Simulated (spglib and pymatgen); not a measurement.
Space group P6₃/mmc (No. 194); a = b = 3.8529 Å, c = 6.3770 Å, α = β = 90.00°, γ = 120.00°

```json
[
 {"atom": "Yb", "site": "2c", "symmetry": "-6m2", "x": "0.3333", "y": "0.6667", "z": "0.2500"}
]
```

In a 2×2×2 supercell of the conventional cell, repeated periodically, the Yb atom at (0.3333, 0.6667, 0.2500) of the first cell is replaced by Sc; no atom relaxes.

Problem. Give the symmetry of the changed crystal and its independent sites.

Solution. Hexagonal, point group -6m2 (order 12, from 24), Pearson symbol hP16. Geometry alone; nothing is said of energy. Sites in one of the equivalent settings:

Space group P-6m2 (No. 187); a = 7.706 Å, b = 7.706 Å, c = 12.754 Å, α = 90.00°, β = 90.00°, γ = 120.00°

```csv
atom,site,symmetry,x,y,z
Yb,6n,.m.,0.1667,0.3333,0.2500
Yb,2i,3m.,0.6667,0.3333,0.2500
Sc,1a,-6m2,0.0000,0.0000,0.0000
Yb,1b,-6m2,0.0000,0.0000,0.5000
Yb,3j,mm2,0.0000,0.5000,0.0000
Yb,3k,mm2,0.5000,0.5000,0.5000
```

Coordinates from mp-141 of the Materials Project (computed, not measured). (spglib and pymatgen; tolerance 0.01 Å.)
